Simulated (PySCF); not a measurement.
Gas-phase reaction: AlH₃ + F₂ ⇌ AlH + 2 HF

Method: PySCF energies (xtb for GFN2) plus ideal-gas RRHO corrections (1 bar). † marks an energy on the PBE0/def2-TZVP geometry and frequencies; other levels use their own. MP2 and CCSD(T) freeze the core. 6-31G* has spherical d functions here. All species are closed-shell singlets. AlH₃: computed as isolated molecules; such fragments, hydroxides, amides, oligomers or adducts are transient or little studied in the gas. MP2 isn't extrapolated to the basis-set limit; its ΔH°(298 K) is -403.9 kJ in def2-SVP and -443.4 kJ in def2-TZVPP. CCSD(T) isn't extrapolated to the basis-set limit; its ΔH°(298 K) is -389.0 kJ in def2-SVP and -422.9 kJ in def2-TZVPP. The harmonic model lacks anharmonicity and excited electronic states, which grow with temperature; levels with a mode under 35 cm⁻¹ are left out.

```
level               ΔE electronic, kJ  ΔH°(298 K), kJ  ΔS°(298 K), J/K  ΔG°(1600 K), kJ
------------------  -----------------  --------------  ---------------  ---------------
CCSD(T)/def2-SVP†                -400            -389              126             -591
GFN2-xTB                          -69             -58              125             -256
HF/6-31G*                        -394            -383              126             -589
MP2/def2-SVP†                    -415            -404              126             -606
PBE0/def2-QZVP†                  -427            -415              126             -618
PBE0/def2-TZVP                   -411            -399              126             -602
r2SCAN/def2-TZVP†                -384            -372              126             -574
ωB97X-V/def2-TZVP†               -389            -378              126             -580
```
ΔH° is lowest at PBE0/def2-QZVP† and highest at GFN2-xTB. No reference value is set beside these.
